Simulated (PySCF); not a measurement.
Gas-phase reaction: 2 CH3 + 2 O + CO ⇌ 3 HCHO (formaldehyde)

Energies from PySCF (xtb for GFN2), thermal terms from the rigid-rotor harmonic-oscillator model, ideal gas at 1 bar. The comparison is the NASA 1993 polynomial table, which mixes measured and estimated data. † marks an energy on the PBE0/def2-TZVP geometry and frequencies; other levels use their own. MP2 and CCSD(T) freeze the core. 6-31G* has spherical d functions here. Open shells (unrestricted): CH3 (multiplicity 2), O (multiplicity 3, electronic degeneracy 9); the rest are closed-shell singlets. GFN2 has no spin-polarisation term. Spin-orbit splitting is ignored; it lowers the true energy and changes the entropy of O. B3LYP is the form with VWN-RPA correlation. MP2 isn't extrapolated to the basis-set limit; its ΔH°(298 K) is -993.4 kJ in def2-SVP and -1037.9 kJ in def2-TZVPP. CCSD(T) isn't extrapolated to the basis-set limit; its ΔH°(298 K) is -932.7 kJ in def2-SVP and -960.4 kJ in def2-TZVPP. The harmonic model lacks anharmonicity and excited electronic states, which grow with temperature; levels with a mode under 35 cm⁻¹ are left out.

| level | ΔH°(298 K), kJ | minus table | ΔG°(600 K), kJ |
|---|---|---|---|
| table | -1007.4 | - | -851.9 |
| B3LYP/def2-TZVP† | -995.9 | 11.5 | -838.5 |
| BLYP/def2-TZVP† | -1046.1 | -38.7 | -888.7 |
| CCSD(T)/def2-SVP† | -932.7 | 74.7 | -775.3 |
| GFN2-xTB | -1930.9 | -923.5 | -1773.7 |
| HF/6-31G* | -421.3 | 586.1 | -258.9 |
| MP2/def2-SVP† | -993.4 | 14.0 | -836.0 |
| PBE/def2-SVP | -1132.0 | -124.6 | -973.9 |
| PBE0/def2-QZVP† | -997.3 | 10.1 | -839.9 |
| PBE0/def2-TZVP | -995.0 | 12.4 | -837.7 |
| ωB97X-V/def2-TZVP† | -1012.7 | -5.3 | -855.3 |
